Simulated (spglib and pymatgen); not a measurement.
## Sc3PbC in Pm-3m

Space group Pm-3m (No. 221); a = 4.554 Å, b = 4.554 Å, c = 4.554 Å, α = 90.00°, β = 90.00°, γ = 90.00°

```
atom  site  symmetry       x       y       z
----  ----  --------  ------  ------  ------
Sc      3c    4/mm.m  0.0000  0.5000  0.5000
Pb      1a      m-3m  0.0000  0.0000  0.0000
C       1b      m-3m  0.5000  0.5000  0.5000
```

Task: Generate every atomic position in the conventional cell.

Result: 5 atoms, in fractional coordinates:

```csv
atom,x,y,z
Sc,0.0000,0.5000,0.5000
Sc,0.5000,0.0000,0.5000
Sc,0.5000,0.5000,0.0000
Pb,0.0000,0.0000,0.0000
C,0.5000,0.5000,0.5000
```

The structure is the DFT-relaxed one (GGA, GGA+U or r2SCAN) of Materials Project entry mp-21035. Analysis: spglib and pymatgen, 0.01 Å.
